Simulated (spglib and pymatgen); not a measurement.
Space group Fd-3m, origin choice 1 (No. 227); a = b = c = 10.1386 Å, α = β = γ = 90.00°

```
atom  site  symmetry       x       y       z
----  ----  --------  ------  ------  ------
Cr     16d      .-3m  0.6250  0.6250  0.6250
Ag      8a      -43m  0.0000  0.0000  0.0000
S      32e       .3m  0.3890  0.3890  0.3890
```

Problem. How many optical modes are there at Γ, of which symmetry, and which show in IR and Raman spectra?

Solution. Point group m-3m, 14 atoms in the primitive cell, 42 modes. Γ = A1g + Eg + T1g + 3T2g + 2A2u + 2Eu + 5T1u + 2T2u. Acoustic: T1u. IR active: 4T1u. Raman active: A1g + Eg + 3T2g. Silent: T1g + 2A2u + 2Eu + 2T2u. (Labels as in phonopy's character tables, standard setting.)

Problem. Can this crystal be polar, piezoelectric or chiral, and how many independent tensor components has it?

Solution. 
| Property | Value |
|---|---|
| Point group | m-3m |
| Centre of inversion | yes |
| Chiral (Sohncke) group | no |
| Spontaneous polarisation | forbidden |
| Dielectric tensor | 1 independent; non-zero ε11, ε22, ε33 |
| Piezoelectric tensor | all zero |
| Elastic tensor | 3 independent; non-zero C11, C12, C13, C22, C23, C33, C44, C55, C66 |

(Cartesian frame: a along x, b in the xy plane; Voigt indices.)

The structure is the DFT-relaxed one (GGA, GGA+U or r2SCAN) of Materials Project entry mp-1238827. (spglib and pymatgen; tolerance 0.01 Å.)
